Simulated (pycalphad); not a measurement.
CALPHAD calculation (pycalphad, COST 507 light-alloy database (1999)), 1 atm. The database dates from 1999; later assessments differ in places, in temperatures and in the compounds included. Amounts are mole fractions of atoms.

Q: Give the equilibrium state of Sn-3.201Al (wt.%) at 317 °C.

A: 
```
T = 590.00 K, P = 101325 Pa, N = 1 mol of atoms
G = -32833 J/mol, H = 15684 J/mol, S = 82.23 J/(mol K)  (SER reference)
chemical potentials (J/mol): Sn -34768, Al -19528
phase             fraction      x(Sn)      x(Al)
LIQUID              0.9222     0.9466     0.0534
FCC_A1              0.0778   0.000181     0.9998
```

Q: Give the equilibrium state of Sn-3.201Al (wt.%) at 77 °C.

A: bct (Sn), fraction 0.874, with 0.02 Al wt.%; fcc, fraction 0.126, with >99.99 Al wt.%.

FCC_A1 is fcc.
